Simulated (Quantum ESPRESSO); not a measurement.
K₂NaTlCl₆, space group Fm-3m (No. 225):

```
CELL_PARAMETERS angstrom
      0.00000     5.34298     5.34298
      5.34298     0.00000     5.34298
      5.34298     5.34298     0.00000
ATOMIC_POSITIONS crystal
  K  0.75000 0.75000 0.75000
  K  0.25000 0.25000 0.25000
  Na 0.50000 0.50000 0.50000
  Tl 0.00000 0.00000 0.00000
  Cl 0.75581 0.24419 0.24419
  Cl 0.24419 0.75581 0.75581
  Cl 0.24419 0.75581 0.24419
  Cl 0.75581 0.24419 0.75581
  Cl 0.24419 0.24419 0.75581
  Cl 0.75581 0.75581 0.24419
```
The geometry is a computed Materials Project entry, not a measured one. It is K2NaTlCl6 in Fm-3m; whether this form has been observed was not checked. Stability against distortions was not tested.

```tsv
site	Wyckoff letter	site symmetry
K	c	-43m
Na	b	m-3m
Tl	a	m-3m
Cl	e	4mm
```

Cores are frozen. Against all-electron runs on small test molecules, this scheme's |Vzz| missed by −3 to −9 % on Cl.

Problem. Where does symmetry force the field gradient to vanish or to be axial, and what does the PAW reconstruction of the field gradient on a scalar-relativistic PBE ground state (a modified build of Quantum ESPRESSO, JTH datasets) give?

Solution. 
| site | by symmetry | Vzz (a.u.) | η_Q |
|---|---|---|---|
| K | vanishes (cubic site) | 0 | – |
| Na | vanishes (cubic site) | 0 | – |
| Tl | vanishes (cubic site) | 0 | – |
| Cl | axial, η = 0 (an axis of order 3 or more) | 1.401 | 0.00 |
